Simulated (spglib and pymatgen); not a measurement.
This cell was written in a non-standard basis with a shifted origin.

```yaml
crystal:
  lattice:
    - [0.00000, -5.27558, 3.77297]
    - [4.56878, 2.63779, 3.77297]
    - [0.00000, 5.27558, 7.54595]
  atoms:
    - { symbol: Mo, position: [0.23457, 0.29646, 0.81043] }
    - { symbol: Mo, position: [0.42784, 0.77012, 0.47696] }
    - { symbol: Mo, position: [0.07441, 0.96339, 0.26373] }
    - { symbol: Mo, position: [0.88114, 0.48973, 0.59719] }
    - { symbol: Mo, position: [0.21460, 0.43665, 0.45700] }
    - { symbol: Mo, position: [0.09438, 0.82319, 0.61716] }
    - { symbol: S, position: [0.02384, 0.00617, 0.78780] }
    - { symbol: S, position: [0.40521, 0.87231, 0.16404] }
    - { symbol: S, position: [0.41612, 0.62992, 0.79871] }
    - { symbol: S, position: [0.78145, 0.01129, 0.40643] }
    - { symbol: S, position: [0.89286, 0.62992, 0.27545] }
    - { symbol: S, position: [0.52753, 0.24855, 0.66773] }
    - { symbol: S, position: [0.28514, 0.25368, 0.28636] }
    - { symbol: S, position: [0.90377, 0.38754, 0.91011] }
    - { symbol: Y, position: [0.65449, 0.62992, 0.03708] }
```

Question: Reduce this cell to its standard setting and name the space group.

Answer: Trigonal, point group -3, Pearson symbol hR15; the primitive cell holds 15 atoms. Sites, in one of the equivalent choices of origin:

Space group R-3, hexagonal axes (No. 148); a = b = 9.138 Å, c = 11.319 Å, α = β = 90.00°, γ = 120.00°

```tsv
atom	site	symmetry	x	y	z
Y	3a	-3.	0.0000	0.0000	0.0000
Mo	18f	1	0.0177	0.1756	0.4022
S	6c	3.	0.0000	0.0000	0.2384
S	18f	1	0.3797	0.0017	0.2510
```

The structure is the DFT-relaxed one (GGA, GGA+U or r2SCAN) of Materials Project entry mp-1104078. By spglib and pymatgen, symprec 0.01 Å.
